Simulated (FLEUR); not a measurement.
Checking a run of FLEUR on CoPt (P4/mmm, 2 atoms in the cell). The aim is a self-consistent single point with DFT, PBE, all-electron FLAPW (FLEUR), scalar-relativistic valence.

Input as run:

```xml
# input of inpgen
scf CoPt
&input film=f /
1.0000000000 0.0000000000 0.0000000000
0.0000000000 1.0000000000 0.0000000000
0.0000000000 0.0000000000 1.3911182921
5.0315772205
1.0 1.0 1.0

2
27 0.0000000000 0.0000000000 0.0000000000 : 3.00
78 0.5000000000 0.5000000000 0.5000000000 : 1.00

&comp jspins=2 /
&kpt div1=7 div2=7 div3=5 /
&end /
# inp.xml
<?xml version="1.0" encoding="UTF-8" standalone="no"?>
<fleurInput fleurInputVersion="0.39">
   <comment>
      scf CoPt                                                                                            
   </comment>
   <calculationSetup>
      <cutoffs Kmax="4.3" Gmax="12.9" GmaxXC="12.9" numbands="0"/>
      <scfLoop itmax="100" minDistance="0.00001" maxIterBroyd="15" imix="Anderson" alpha="0.05" precondParam="0.0" spinf="2.0"/>
      <coreElectrons ctail="T" frcor="F" kcrel="0" coretail_lmax="0"/>
      <xcFunctional name="pbe" relativisticCorrections="F"/>
      <magnetism jspins="2"/>
      <soc l_soc="F" theta="0.0" phi="0.0" spav="F"/>
      <expertModes spex="0" secvar="F"/>
      <geometryOptimization l_f="T" forcealpha="1.0" forcemix="BFGS" epsdisp="0.00001" epsforce="0.00001"/>
      <ldaU l_linMix="F" mixParam="0.05" spinf="1.0"/>
   </calculationSetup>
   <cell>
      <bzIntegration valenceElectrons="31.0" mode="hist" fermiSmearingEnergy="0.03674932">
         <kPointListSelection listName="default-1"/>
         <!-- k-points included here -->
         <xi:include xmlns:xi="http://www.w3.org/2001/XInclude" href="kpts.xml"> </xi:include>
      </bzIntegration>
      <!-- symmetry operations included here -->
      <xi:include xmlns:xi="http://www.w3.org/2001/XInclude" href="sym.xml"> </xi:include>
      <bulkLattice scale="1.0">
         <bravaisMatrix>
            <row-1>    5.0315772205000000     0.0000000000000000     0.0000000000000000</row-1>
            <row-2>    0.0000000000000000     5.0315772205000000     0.0000000000000000</row-2>
            <row-3>    0.0000000000000000     0.0000000000000000     6.9995191095512252</row-3>
         </bravaisMatrix>
      </bulkLattice>
   </cell>
   <atomSpecies>
      <species name="Cobalt (Co3.000" element="Co" atomicNumber="27">
         <mtSphere radius="2.33" gridPoints="803" logIncrement="0.015"/>
         <atomicCutoffs lmax="10" lnonsphr="8"/>
         <electronConfig flipSpins="F">
            <coreConfig>(1s1/2) (2s1/2) (2p1/2) (2p3/2) (3s1/2)</coreConfig>
            <valenceConfig>(3p1/2) (3p3/2) (4s1/2) (3d3/2) (3d5/2)</valenceConfig>
            <stateOccupation state="(3d3/2)" spinUp="2.0" spinDown="0.8"/>
            <stateOccupation state="(3d5/2)" spinUp="3.0" spinDown="1.2"/>
         </electronConfig>
         <energyParameters s="4" p="4" d="3" f="4"/>
         <lo type="SCLO" l="1" n="3" eDeriv="0"/>
      </species>
      <species name="Platinum (1.000" element="Pt" atomicNumber="78">
         <mtSphere radius="2.33" gridPoints="803" logIncrement="0.017"/>
         <atomicCutoffs lmax="10" lnonsphr="8"/>
         <electronConfig flipSpins="F">
            <coreConfig>(1s1/2) (2s1/2) (2p1/2) (2p3/2) (3s1/2) (3p1/2) (3p3/2) (4s1/2) (3d3/2) (3d5/2) (4p1/2) (4p3/2) (5s1/2) (4d3/2) (4d5/2) (4f5/2) (4f7/2)</coreConfig>
            <valenceConfig>(5p1/2) (5p3/2) (6s1/2) (5d3/2) (5d5/2)</valenceConfig>
            <stateOccupation state="(6s1/2)" spinUp="0.5" spinDown="0.5"/>
            <stateOccupation state="(5d3/2)" spinUp="2.0" spinDown="1.6"/>
            <stateOccupation state="(5d5/2)" spinUp="3.0" spinDown="2.4"/>
         </electronConfig>
         <energyParameters s="6" p="6" d="5" f="5"/>
         <lo type="SCLO" l="1" n="5" eDeriv="0"/>
      </species>
   </atomSpecies>
   <atomGroups>
      <atomGroup species="Cobalt (Co3.000">
         <relPos label="                   1">.0000000000 .0000000000 .0000000000</relPos>
         <force calculate="T" relaxXYZ="TTT"/>
      </atomGroup>
      <atomGroup species="Platinum (1.000">
         <relPos label="                   2">1.000/2.000 1.000/2.000 1.000/2.000</relPos>
         <force calculate="T" relaxXYZ="TTT"/>
      </atomGroup>
   </atomGroups>
   <output dos="F" band="F" slice="F">
      <checks vchk="F" cdinf="F"/>
      <bandDOS minEnergy="-.5*Htr" maxEnergy="0.5*Htr" sigma="0.015" storeEVData="T"/>
      <vacuumDOS vacdos="F" integ="F" star="F" nstars="0" locx1="0.0" locy1="0.0" locx2="0.0" locy2="0.0" nstm="0" tworkf="0.0"/>
      <unfoldingBand unfoldBand="F" supercellX="1" supercellY="1" supercellZ="1"/>
      <plotting iplot="0" polar="F">
         <plot TwoD="T" vec1="  1.0  0.0  0.0" vec2="  0.0  1.0  0.0" vec3="  0.0  0.0  1.0" zero="  0.0  0.0  0.0" file="plot"/>
      </plotting>
      <chargeDensitySlicing numkpt="0" minEigenval="0.0" maxEigenval="0.0" nnne="0" pallst="F"/>
      <specialOutput eonly="F"/>
      <magneticCircularDichroism mcd="F" energyLo="-10.0" energyUp="0.0"/>
   </output>
  <!-- We include the file relax.xml here to enable relaxations (see documentation) -->
  <xi:include xmlns:xi="http://www.w3.org/2001/XInclude" href="relax.xml"> <xi:fallback/> </xi:include>
</fleurInput>
```

Output, abridged:

```
      Welcome to FLEUR        (www.flapw.de)
      MaX-Release 8.1          (www.max-centre.eu)

 ========== k-point set info ==========
 Selected k-point list: default-1
 k-point list type: mesh
 7 x 7 x 5
 Number of k points: 30

 ------------Calculation Setup---------------------------
           1           2           3           5           6          10          15          30
 Number of basis functions:          252
 Iteration:     1   Distance:      46.29281774 me/bohr^3
 Iteration:     2   Distance:      36.01993193 me/bohr^3
 Iteration:     3   Distance:      28.40446987 me/bohr^3
 Iteration:     4   Distance:      22.36369447 me/bohr^3
 Iteration:     5   Distance:      20.12658453 me/bohr^3
   [... 26 lines left out ...]
 Iteration:    32   Distance:       0.00003292 me/bohr^3
 Iteration:    33   Distance:       0.00002124 me/bohr^3
 Iteration:    34   Distance:       0.00001094 me/bohr^3
 Iteration:    35   Distance:       0.00000729 me/bohr^3
 Run finished successfully
 Stop message:
   Structural relaxation: Done

[file out, last iteration]
             iter=     36
[...]
          total density-effective poten   -3.4646126622E+04
          total charge density-energy d   -4.1702604295E+02
 Updated energy parameters for spin:           1
 Updated energy parameters for spin:           2
[...]
 fermi energy and band-weighting factors:

[...]
FERMIE:
          first approx. to ef    (T=0)  :   0.491656 htr   (energy of the highest occ. eigenvalue)
          number of occ. states  (T=0)  :        931
          first approx. to seigv (T=0)  : -11.396529 htr
          sum of weights of occ. states :  31.004082
          sum of semicore charge        :   0.000000 e
FERHIS:  Fermi-Energy by histogram:
   [... lines left out ...]
          bandgap                     :   0.000000 htr
          charge neutrality (T=0)     :   0.004082    (zero if the highest occ. eigenvalue is "entirely" occupied)
     EF_NEWTON:  Adjust Fermi-Energy by Newton-Method.
 Direct bandgap for spin            1 :    1.1588974305497990E-002  Htr
 Direct bandgap for spin            2 :    1.1588982445868590E-002  Htr
 ---->    free energy=                    -19840.3592713393 htr
   [... lines left out ...]
 ***** TOTAL FORCES ON ATOMS *****
 TOTAL FORCE FOR ATOM TYPE=  1  X=  0.000   Y=  0.000   Z=  0.000
                       FX_TOT= 0.000000 FY_TOT= 0.000000 FZ_TOT= 0.000000
 TOTAL FORCE FOR ATOM TYPE=  2  X=  2.516   Y=  2.516   Z=  3.500
                       FX_TOT= 0.000000 FY_TOT= 0.000000 FZ_TOT= 0.000000
 Structural relaxation: Done
```

FLEUR gives forces in its relaxation mode, with a further iteration, so its stop message speaks of a relaxation.

Q: Is anything amiss in this input, and did it matter?

A: The run is not sound. The fault is a smearing width that is far too large. A width of many tenths of an electronvolt moves electrons far across the Fermi level or the gap, and the free energy and its derivatives carry a large smearing term. To fix it, use a width small against the gap or band features. The run converged in 35 iterations without an error; against the sound input the free energy goes down by 1.96 eV/atom and the size of the net moment goes from 1.09 to 0.00 μB/atom.

An input that runs soundly differs in these lines (not the only fix; some lines may just follow from the change or write a value another way):
```diff
-      <bzIntegration valenceElectrons="31.0" mode="hist" fermiSmearingEnergy="0.03674932">
+      <bzIntegration valenceElectrons="31.0" mode="hist" fermiSmearingEnergy="0.00367493">
```

With that input, the run converged in 28 iterations: free energy E − TS -539879.7675 eV; Fermi level (on the code's own zero) 13.47 eV; size of the cell's spin moment 2.18 μB; site moments (μB, in the program's spheres or projections) Co 1.88, Pt 0.39 (DFT, PBE, all-electron FLAPW (FLEUR), scalar-relativistic valence).

On the sound input: the starting cell comes from a database of computed structures (which also holds hypothetical and non-ambient phases and stackings), without a prior relaxation at this level. Its lattice was rescaled by a random factor within 2.5 % of one. Spin-orbit coupling is off. The magnetic order is the one reached from the typed start; others were not searched systematically. Values depend on the basis (sphere radii, cutoffs, local orbitals), which need not be converged. The log's line on a gap gives a spacing of levels on this mesh, which the program prints for metals too.
